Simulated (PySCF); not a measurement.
Gas-phase reaction: Ge3H8 + 2 GeHF3 + 4 F → 5 GeH2F2

Computed with PySCF and rigid-rotor harmonic-oscillator thermochemistry at 1 bar. † marks an energy on the PBE0/def2-TZVP geometry and frequencies. MP2 freezes the core. Open shells (unrestricted): F (multiplicity 2, electronic degeneracy 6); the rest are closed-shell singlets. Spin-orbit splitting is ignored; it lowers the true energy and changes the entropy of F. Ge: all electrons, no relativistic terms. GeHF3, GeH2F2: computed as isolated molecules; such fragments, hydroxides, amides, oligomers or adducts are transient or little studied in the gas. MP2 isn't extrapolated to the basis-set limit; its ΔH°(298 K) is -1536.9 kJ in def2-SVP and -1618.0 kJ in def2-TZVPP. The harmonic model lacks anharmonicity and excited electronic states, which grow with temperature; levels with a mode under 35 cm⁻¹ are left out. Internal rotation in Ge3H8 is treated as a harmonic vibration of one conformer, which makes the entropy rough.

ΔH° and ΔS° at 298 K: BLYP/def2-TZVP† -1584 kJ, -231 J/K; HF/def2-TZVP† -1088 kJ, -231 J/K; M06-2X/def2-TZVP† -1611 kJ, -231 J/K; MP2/def2-SVP† -1537 kJ, -231 J/K; MP2/def2-TZVPP† -1618 kJ, -231 J/K; PBE/def2-TZVP† -1587 kJ, -231 J/K.

Q: With the heat capacities included, give log10 K (1 bar) at 600, 1400, 1800, 2000, 2500 K from BLYP/def2-TZVP†, HF/def2-TZVP†, M06-2X/def2-TZVP†, MP2/def2-SVP†, MP2/def2-TZVPP†, PBE/def2-TZVP†.

A: 
| T (K) | BLYP/def2-TZVP† | HF/def2-TZVP† | M06-2X/def2-TZVP† | MP2/def2-SVP† | MP2/def2-TZVPP† | PBE/def2-TZVP† |
|---|---|---|---|---|---|---|
| 600 | 125.4 | 82.2 | 127.7 | 121.3 | 128.4 | 125.6 |
| 1400 | 45.7 | 27.2 | 46.7 | 43.9 | 46.9 | 45.8 |
| 1800 | 32.3 | 17.9 | 33.0 | 30.9 | 33.3 | 32.3 |
| 2000 | 27.6 | 14.6 | 28.3 | 26.3 | 28.4 | 27.6 |
| 2500 | 19.1 | 8.7 | 19.6 | 18.1 | 19.8 | 19.1 |
